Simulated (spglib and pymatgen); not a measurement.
RbVSO₆ in P2₁2₁2₁

Space group P2₁2₁2₁ (No. 19); a = 5.637 Å, b = 9.040 Å, c = 10.969 Å, α = β = γ = 90.00°

```json
[
 {"atom": "Rb", "site": "4a", "symmetry": "1", "x": "0.4967", "y": "0.3120", "z": "0.3438"},
 {"atom": "V", "site": "4a", "symmetry": "1", "x": "0.0406", "y": "0.6531", "z": "0.4405"},
 {"atom": "S", "site": "4a", "symmetry": "1", "x": "0.0185", "y": "0.0422", "z": "0.2884"},
 {"atom": "O", "site": "4a", "symmetry": "1", "x": "0.1997", "y": "0.0949", "z": "0.1912"},
 {"atom": "O", "site": "4a", "symmetry": "1", "x": "0.2095", "y": "0.5839", "z": "0.2807"},
 {"atom": "O", "site": "4a", "symmetry": "1", "x": "0.4478", "y": "0.5013", "z": "0.0158"},
 {"atom": "O", "site": "4a", "symmetry": "1", "x": "0.0349", "y": "0.8824", "z": "0.3017"},
 {"atom": "O", "site": "4a", "symmetry": "1", "x": "0.6755", "y": "0.2414", "z": "0.0207"},
 {"atom": "O", "site": "4a", "symmetry": "1", "x": "0.0451", "y": "0.1267", "z": "0.4001"}
]
```

Problem. Expand the sites to the full conventional cell.

Solution. 36 atoms, in fractional coordinates:

```json
[
 {"atom": "Rb", "x": "0.0033", "y": "0.6880", "z": "0.8438"},
 {"atom": "Rb", "x": "0.4967", "y": "0.3120", "z": "0.3438"},
 {"atom": "Rb", "x": "0.5033", "y": "0.8120", "z": "0.1562"},
 {"atom": "Rb", "x": "0.9967", "y": "0.1880", "z": "0.6562"},
 {"atom": "V", "x": "0.0406", "y": "0.6531", "z": "0.4405"},
 {"atom": "V", "x": "0.4594", "y": "0.3469", "z": "0.9405"},
 {"atom": "V", "x": "0.5406", "y": "0.8469", "z": "0.5595"},
 {"atom": "V", "x": "0.9594", "y": "0.1531", "z": "0.0595"},
 {"atom": "S", "x": "0.0185", "y": "0.0422", "z": "0.2884"},
 {"atom": "S", "x": "0.4815", "y": "0.9578", "z": "0.7884"},
 {"atom": "S", "x": "0.5185", "y": "0.4578", "z": "0.7116"},
 {"atom": "S", "x": "0.9815", "y": "0.5422", "z": "0.2116"},
 {"atom": "O", "x": "0.1997", "y": "0.0949", "z": "0.1912"},
 {"atom": "O", "x": "0.3003", "y": "0.9051", "z": "0.6912"},
 {"atom": "O", "x": "0.6997", "y": "0.4051", "z": "0.8088"},
 {"atom": "O", "x": "0.8003", "y": "0.5949", "z": "0.3088"},
 {"atom": "O", "x": "0.2095", "y": "0.5839", "z": "0.2807"},
 {"atom": "O", "x": "0.2905", "y": "0.4161", "z": "0.7807"},
 {"atom": "O", "x": "0.7095", "y": "0.9161", "z": "0.7193"},
 {"atom": "O", "x": "0.7905", "y": "0.0839", "z": "0.2193"},
 {"atom": "O", "x": "0.0522", "y": "0.4987", "z": "0.5158"},
 {"atom": "O", "x": "0.4478", "y": "0.5013", "z": "0.0158"},
 {"atom": "O", "x": "0.5522", "y": "0.0013", "z": "0.4842"},
 {"atom": "O", "x": "0.9478", "y": "0.9987", "z": "0.9842"},
 {"atom": "O", "x": "0.0349", "y": "0.8824", "z": "0.3017"},
 {"atom": "O", "x": "0.4651", "y": "0.1176", "z": "0.8017"},
 {"atom": "O", "x": "0.5349", "y": "0.6176", "z": "0.6983"},
 {"atom": "O", "x": "0.9651", "y": "0.3824", "z": "0.1983"},
 {"atom": "O", "x": "0.1755", "y": "0.2586", "z": "0.9793"},
 {"atom": "O", "x": "0.3245", "y": "0.7414", "z": "0.4793"},
 {"atom": "O", "x": "0.6755", "y": "0.2414", "z": "0.0207"},
 {"atom": "O", "x": "0.8245", "y": "0.7586", "z": "0.5207"},
 {"atom": "O", "x": "0.0451", "y": "0.1267", "z": "0.4001"},
 {"atom": "O", "x": "0.4549", "y": "0.8733", "z": "0.9001"},
 {"atom": "O", "x": "0.5451", "y": "0.3733", "z": "0.5999"},
 {"atom": "O", "x": "0.9549", "y": "0.6267", "z": "0.0999"}
]
```

The structure is the DFT-relaxed one (GGA, GGA+U or r2SCAN) of Materials Project entry mp-642398. By spglib and pymatgen, symprec 0.01 Å.
